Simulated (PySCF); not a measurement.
Precursor series Nb F-OH. All species are isolated molecules in the gas phase. One relaxed conformer stands for each flexible species; it need not be the lowest. In the def2 sets, heavy atoms carry core potentials. All members: neutral, multiplicity 1. Level: B3LYP-D3(BJ)/def2-TZVP // r2SCAN-D4/def2-SVP (PySCF), beside PBE-D3(BJ)/def2-TZVP // r2SCAN-D4/def2-SVP (PySCF) at the same geometries. B3LYP has the VWN-RPA correlation part, as in Gaussian.  Orbital energies are measured against the vacuum level.

```tsv
species	HOMO, PBE (eV)	HOMO, B3LYP-D3(BJ) (eV)
[Nb(F)5]	-10.21	-12.00
[Nb(F)4(OH)]	-9.18	-10.96
[Nb(F)3(OH)2]	-8.49	-10.00
[Nb(F)2(OH)3]	-7.67	withheld
[Nb(F)(OH)4]	-7.55	-9.03
[Nb(OH)5]	-6.92	-8.33
```

Q: Fit y = a + b·x, y being the HOMO at the first level, to the 5 complete rows by least squares, with x = the PBE value in eV. Give a, b and the rms residual, and predict the withheld value.

A: Means of the 5 rows: x̄ = -8.47, ȳ = -10.064 eV. Σ(x − x̄)² = 6.781 and Σ(x − x̄)(y − ȳ) = 7.6425, so b = 1.127 and a = ȳ − b·x̄ = -0.518 eV. The rms residual is 0.059 eV. At x = -7.67 the line gives -9.16 eV. The run for [Nb(F)2(OH)3] gave -9.22 eV, so the line is off by 0.06 eV, within twice the rms residual.

Codes: PySCF.
